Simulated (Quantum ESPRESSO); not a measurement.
```
CELL_PARAMETERS angstrom
      0.00000     4.17240     4.17240
      4.17240     0.00000     4.17240
      4.17240     4.17240     0.00000
ATOMIC_POSITIONS crystal
  K  0.75000 0.75000 0.75000
  K  0.25000 0.25000 0.25000
  Li 0.50000 0.50000 0.50000
  As 0.00000 0.00000 0.00000
  F  0.75166 0.24834 0.24834
  F  0.24834 0.75166 0.75166
  F  0.24834 0.75166 0.24834
  F  0.75166 0.24834 0.75166
  F  0.24834 0.24834 0.75166
  F  0.75166 0.75166 0.24834
```
Geometry: a computed entry of the Materials Project; it was not checked against measured cells. It is K2LiAsF6 in Fm-3m; whether this form has been observed was not checked. Stability against distortions was not tested.

A lattice sum over point charges, one formal value an element (K +1, Li +1, As +3, F -1), with no Sternheimer factor, costs far less than a self-consistent run. Taken along the main axis of each site's self-consistent tensor, it gives:

```
site                         V along that axis, point charges (a.u.)
---------------------------  ---------------------------------------
F (atoms 5, 6, 7, 8, 9, 10)                                    0.089
```

Problem. How do the values of a PBE PAW density (pw.x of a modified build of Quantum ESPRESSO, JTH datasets) with the all-electron reconstruction of Petrilli and co-workers compare?

Solution. 
| site | Vzz, PAW (a.u.) | PAW over point charges |
|---|---|---|
| F | 0.831 | 9.4 |
  Cores are frozen. Against all-electron runs on small test molecules, this scheme's |Vzz| missed by −6 to +4 % (−29 % in KF) on F.
